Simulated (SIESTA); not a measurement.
Input and output of a self-consistent single point for InP (P1, 2 atoms in the cell) (SIESTA).

Level of theory: SIESTA with GGA PBE, numerical atomic orbitals DZP, PseudoDojo PBE standard norm-conserving potentials (rewritten from UPF to PSML).

```yaml
crystal:
  lattice:
    - [0.00000, 2.95198, 2.95198]
    - [2.95198, 0.00000, 2.95198]
    - [2.95198, 2.95198, 0.00000]
  atoms:
    - { symbol: In, position: [0.99855, 0.99934, 0.99960] }
    - { symbol: P, position: [0.25145, 0.25066, 0.25040] }
```

Reference input (self-consistent single point, DFT, GGA PBE, numerical atomic orbitals DZP, PseudoDojo PBE standard norm-conserving potentials (rewritten from UPF to PSML)): XC.functional = GGA; XC.authors = PBE; potentials = PseudoDojo PBE standard; PAO.BasisSize = DZP; PAO.EnergyShift = 0.01 Ry; MeshCutoff = 300 Ry; kgrid.MonkhorstPack = 8 8 8; OccupationFunction = FD; ElectronicTemperature = 580.23 K; MaxSCFIterations = 150; SCF.Mixer.Method = Pulay; SCF.Mixer.Weight = 0.2. This run's input differs from it in these lines:

```diff
@@ -28,5 +28,5 @@
 %block kgrid.MonkhorstPack
-    8   0   0  0.0
-    0   8   0  0.0
-    0   0   8  0.0
+    4   0   0  0.0
+    0   4   0  0.0
+    0   0   4  0.0
 %endblock kgrid.MonkhorstPack
```

Log, with long lists cut:

```
        iscf     Eharris(eV)        E_KS(eV)     FreeEng(eV)     dDmax    Ef(eV) dHmax(eV)
   scf:    1    -1994.554553    -1995.388065    -1995.388065  1.658447 -3.962200  4.647376
   scf:    2    -1996.205411    -1995.828399    -1995.828401  0.048462 -3.888009  2.956723
   scf:    3    -1996.153103    -1996.045457    -1996.045487  0.072871 -3.820000  0.516196
   scf:    4    -1996.057116    -1996.052331    -1996.052359  0.026166 -3.921823  0.080952
   scf:    5    -1996.052001    -1996.052259    -1996.052284  0.006275 -3.903271  0.104469
   scf:    6    -1996.052579    -1996.052446    -1996.052473  0.004522 -3.906093  0.001183
   scf:    7    -1996.052444    -1996.052445    -1996.052472  0.000236 -3.906867  0.008428
   scf:    8    -1996.052447    -1996.052446    -1996.052473  0.000412 -3.906055  0.002158
   scf:    9    -1996.052446    -1996.052446    -1996.052473  0.000075 -3.906228  0.000025
SCF Convergence by DM+H criterion
max |DM_out - DM_in|         :     0.0000745935
max |H_out - H_in|      (eV) :     0.0000254926
SCF cycle converged after 9 iterations

Using DM_out to compute the final energy and forces

siesta: E_KS(eV) =            -1996.0524

siesta: E_KS - E_eggbox =     -1996.0524

siesta: Atomic forces (eV/Ang):
     1    0.047088    0.086477    0.099501
     2   -0.047701   -0.086160   -0.098413
   Tot   -0.000613    0.000318    0.001088
   Max    0.099501
   Res    0.080602    sqrt( Sum f_i^2 / 3N )
   Max    0.099501    constrained

Stress tensor Voigt[x,y,z,yz,xz,xy] (kbar):      -17.82      -17.76      -17.72        1.30        2.44        2.80
(Free)E + p*V (eV/cell)    -1995.4821
Target enthalpy (eV/cell)    -1996.0525

siesta: Program's energy decomposition (eV):
siesta: FreeEng =     -1996.052473

   [... lines left out ...]
siesta: Cell volume =         51.447944 Ang**3
siesta:          17.76324090         21.35367068  kBar
   [... lines left out ...]
               3s      3s      3py     3pz     3px     3py     3pz     3px
               3Pdxy   3Pdyz   3Pdz2   3Pdxz   3Pdx2-y2
   2  4.830   1.295   0.193   0.717   0.717   0.717   0.345   0.345   0.345
              0.038   0.038   0.019   0.038   0.019

mulliken: Qtot =       18.000

Mulliken Atomic Populations:
Atom #   charge [q] valence [e]  Species
     1    -0.170417   13.170417  In
     2     0.170417    4.829583  P
 Total     0.000000
```

The run converged in 9 iterations. Against the reference run the free energy goes up by 54.7 meV/atom, the pressure goes from 1.53 to 1.78 GPa, the largest force hardly changes (0.139 to 0.140 eV/Å) and the gap on the mesh goes from 0.732 to 0.714 eV.

The starting cell comes from a database of computed structures (which also holds hypothetical and non-ambient phases and stackings), without a prior relaxation at this level. Its atoms were displaced at random from the sites of space group no. 216. Values carry the incompleteness of an atom-centred basis.
